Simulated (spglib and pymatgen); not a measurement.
**EuZrF₆ in Cmme**

Space group Cmme (No. 67); a = 7.531 Å, b = 10.966 Å, c = 5.328 Å, α = β = γ = 90.00°

```json
[
 {"atom": "Eu", "site": "4g", "symmetry": "mm2", "x": "0.0000", "y": "0.2500", "z": "0.5466"},
 {"atom": "Zr", "site": "4a", "symmetry": "222", "x": "0.2500", "y": "0.0000", "z": "0.0000"},
 {"atom": "F", "site": "16o", "symmetry": "1", "x": "0.1886", "y": "0.1286", "z": "0.2620"},
 {"atom": "F", "site": "8m", "symmetry": "m..", "x": "0.0000", "y": "0.5757", "z": "0.1554"}
]
```

Task: Describe the stacking of atomic layers parallel to (010) and the surface mesh of an ideal cut.

Result: Surface mesh 5.328 Å × 7.531 Å, angle 90.0°, area 40.13 Å². The stacking repeats (up to a lateral shift) every 5.483 Å. Layers (atoms within 0.1 Å grouped), per mesh:

```json
[
 {"layer": "1", "height (Å)": "0.00", "atoms": "F4", "formal charge": "-4", "gap to next (Å)": "0.58"},
 {"layer": "2", "height (Å)": "0.58", "atoms": "F2", "formal charge": "-2", "gap to next (Å)": "0.83"},
 {"layer": "3", "height (Å)": "1.41", "atoms": "Zr2", "formal charge": "+8", "gap to next (Å)": "0.83"},
 {"layer": "4", "height (Å)": "2.24", "atoms": "F2", "formal charge": "-2", "gap to next (Å)": "0.58"},
 {"layer": "5", "height (Å)": "2.82", "atoms": "F4", "formal charge": "-4", "gap to next (Å)": "1.33"},
 {"layer": "6", "height (Å)": "4.15", "atoms": "Eu2", "formal charge": "+4", "gap to next (Å)": "1.33"}
]
```

With formal charges Eu +2, Zr +4, F -1: every repeat unit of whole layers carries a dipole, Tasker type III (polar); the ideal cut needs charge compensation.

Structure: Materials Project mp-1212698, relaxed with DFT. (spglib and pymatgen; tolerance 0.01 Å.)
